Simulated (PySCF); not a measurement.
Gas-phase reaction: 5 CH₃SiH₂ + CH₃ + C₄H₂ → 5 vinylsilane

Energies from PySCF, thermal terms from the rigid-rotor harmonic-oscillator model, ideal gas at 1 bar. † marks an energy on the PBE0/def2-TZVP geometry and frequencies. CCSD(T) freezes the core. Open shells (unrestricted): CH₃SiH₂ (multiplicity 2), CH₃ (multiplicity 2); the rest are closed-shell singlets. B3LYP is the form with VWN-RPA correlation. CH₃SiH₂: computed as isolated molecules; such fragments, hydroxides, amides, oligomers or adducts are transient or little studied in the gas. CCSD(T) isn't extrapolated to the basis-set limit; its ΔH°(298 K) is -825.4 kJ in def2-SVP and -841.5 kJ in def2-TZVPP. The harmonic model lacks anharmonicity and excited electronic states, which grow with temperature; levels with a mode under 35 cm⁻¹ are left out. Internal rotation in CH₃SiH₂, vinylsilane is treated as a harmonic vibration of one conformer, which makes the entropy rough.

```json
[
 {"level": "B3LYP/def2-TZVP†", "ΔE electronic, kJ": "-809", "ΔH°(298 K), kJ": "-796", "ΔS°(298 K), J/K": "-349", "ΔG°(1600 K), kJ": "-233"},
 {"level": "CCSD(T)/def2-SVP†", "ΔE electronic, kJ": "-838", "ΔH°(298 K), kJ": "-825", "ΔS°(298 K), J/K": "-349", "ΔG°(1600 K), kJ": "-262"},
 {"level": "PBE/def2-TZVP†", "ΔE electronic, kJ": "-776", "ΔH°(298 K), kJ": "-764", "ΔS°(298 K), J/K": "-349", "ΔG°(1600 K), kJ": "-200"},
 {"level": "PBE0/def2-SVP†", "ΔE electronic, kJ": "-792", "ΔH°(298 K), kJ": "-779", "ΔS°(298 K), J/K": "-349", "ΔG°(1600 K), kJ": "-216"},
 {"level": "r2SCAN/def2-TZVP†", "ΔE electronic, kJ": "-752", "ΔH°(298 K), kJ": "-739", "ΔS°(298 K), J/K": "-349", "ΔG°(1600 K), kJ": "-176"}
]
```
ΔH° is lowest at CCSD(T)/def2-SVP† and highest at r2SCAN/def2-TZVP†. No reference value is set beside these.
